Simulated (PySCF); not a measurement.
Gas-phase reaction: 6 GeHF3 → 4 GeF3 + Ge2H6 + 3 F2

Energies from PySCF, thermal terms from the rigid-rotor harmonic-oscillator model, ideal gas at 1 bar. † marks an energy on the PBE0/def2-TZVP geometry and frequencies; other levels use their own. 6-31G* has spherical d functions here. Open shells (unrestricted): GeF3 (multiplicity 2); the rest are closed-shell singlets. B3LYP is the form with VWN-RPA correlation. Ge: all electrons, no relativistic terms. GeHF3, GeF3: computed as isolated molecules; such fragments, hydroxides, amides, oligomers or adducts are transient or little studied in the gas.

```csv
level,"ΔH°(298 K), kJ"
B3LYP/6-31G*,…
BLYP/def2-TZVP†,…
HF/def2-TZVP†,…
M06-2X/def2-TZVP†,2642
PBE0/def2-TZVP,2443
LDA/def2-TZVP†,2466
ωB97M-V/def2-TZVP†,2493
```

### Question
Complete the blanks.

### Answer

- B3LYP/6-31G*, ΔH°(298 K), kJ: 2343
- BLYP/def2-TZVP†, ΔH°(298 K), kJ: 2294
- HF/def2-TZVP†, ΔH°(298 K), kJ: 2615
